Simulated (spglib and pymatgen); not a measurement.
Here is the system:

```xyz
12
Lattice="6.8757 0.0000 0.0000 0.0000 3.9835 0.0000 0.0000 0.0000 8.0424" Properties=species:S:1:pos:R:3 pbc="T T T"
Ho     0.2695     0.9959     2.5444
Ho     6.6062     2.9876     5.4979
Ho     3.1683     2.9876     6.5656
Ho     3.7074     0.9959     1.4767
Zn     4.3736     0.9959     4.5287
Zn     2.5021     2.9876     3.5136
Zn     5.9399     2.9876     0.5076
Zn     0.9358     0.9959     7.5348
Rh     1.6854     2.9876     0.9988
Rh     5.1903     0.9959     7.0436
Rh     1.7524     0.9959     5.0200
Rh     5.1233     2.9876     3.0224
```

### Question
Reduce this cell to its standard setting and name the space group.

### Answer
Orthorhombic, point group mmm, Pearson symbol oP12; the primitive cell holds 12 atoms. Sites, in one of the equivalent choices of origin:

Space group Pnma (No. 62); a = 6.8757 Å, b = 3.9835 Å, c = 8.0424 Å, α = β = γ = 90.00°

| atom | site | symmetry | x | y | z |
|---|---|---|---|---|---|
| Ho | 4c | .m. | 0.0392 | 0.2500 | 0.3164 |
| Zn | 4c | .m. | 0.1361 | 0.2500 | 0.9369 |
| Rh | 4c | .m. | 0.2451 | 0.7500 | 0.1242 |

Coordinates from mp-13380 of the Materials Project (computed, not measured). (spglib and pymatgen; tolerance 0.01 Å.)
